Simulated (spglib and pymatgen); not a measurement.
This cell was written in a non-standard basis with a shifted origin.

```
CELL_PARAMETERS angstrom
      5.61960     0.00000    -5.61380
     -5.56853     0.00000     0.00000
      5.51746     5.60228     5.61380
ATOMIC_POSITIONS crystal
  Co 0.77812 0.52422 0.82345
  Co 0.77812 0.02422 0.32345
  Ru 0.27812 0.02422 0.32345
  Ru 0.27812 0.52422 0.82345
  S  0.55650 0.30860 0.21283
  S  0.27558 0.51555 0.20931
  S  0.05238 0.57633 0.70931
  S  0.77850 0.79736 0.71283
  S  0.99974 0.73984 0.43407
  S  0.50386 0.47211 0.93759
  S  0.77774 0.25108 0.93407
  S  0.28066 0.53289 0.43759
```

Q: Determine the space group and list the independent atoms.

A: Monoclinic, point group 2/m, Pearson symbol mP12; the primitive cell holds 12 atoms. Sites, in one of the equivalent choices of origin:

Space group P2₁/c (No. 14); a = 5.5685 Å, b = 5.6023 Å, c = 5.6140 Å, α = 90.00°, β = 90.52°, γ = 90.00°

```tsv
atom	site	symmetry	x	y	z
Co	2d	-1	0.5000	0.0000	0.5000
Ru	2a	-1	0.0000	0.0000	0.0000
S	4e	1	0.1166	0.1106	0.3890
S	4e	1	0.6080	0.1141	0.1116
```

The structure is the DFT-relaxed one (GGA, GGA+U or r2SCAN) of Materials Project entry mp-1226040. By spglib and pymatgen, symprec 0.01 Å.
